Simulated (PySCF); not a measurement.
Gas-phase reaction: GeH₃F + HF = GeH₂F₂ + H₂

Computed with PySCF and rigid-rotor harmonic-oscillator thermochemistry at 1 bar. † marks an energy on the PBE0/def2-TZVP geometry and frequencies; other levels use their own. CCSD(T) freezes the core. 6-31G* has spherical d functions here. All species are closed-shell singlets. B3LYP is the form with VWN-RPA correlation. Ge: all electrons, no relativistic terms. GeH₂F₂: computed as isolated molecules; such fragments, hydroxides, amides, oligomers or adducts are transient or little studied in the gas. CCSD(T) isn't extrapolated to the basis-set limit; its ΔH°(298 K) is -62.9 kJ in def2-SVP and -59.2 kJ in def2-TZVPP. The harmonic model lacks anharmonicity and excited electronic states, which grow with temperature; levels with a mode under 35 cm⁻¹ are left out.

ΔH° and ΔS° at 298 K: B3LYP/6-31G* -104 kJ, -18 J/K; CCSD(T)/def2-SVP† -63 kJ, -18 J/K; HF/def2-TZVP† -64 kJ, -18 J/K.

**Question.** With the heat capacities included, give log10 K (1 bar) at 600, 800, 1200, 1800, 2000 K from B3LYP/6-31G*, CCSD(T)/def2-SVP†, HF/def2-TZVP†.

**Answer.** 
```tsv
T (K)	B3LYP/6-31G*	CCSD(T)/def2-SVP†	HF/def2-TZVP†
600	8.2	4.6	4.8
800	6.0	3.3	3.4
1200	3.8	2.1	2.1
1800	2.4	1.3	1.3
2000	2.1	1.1	1.1
```
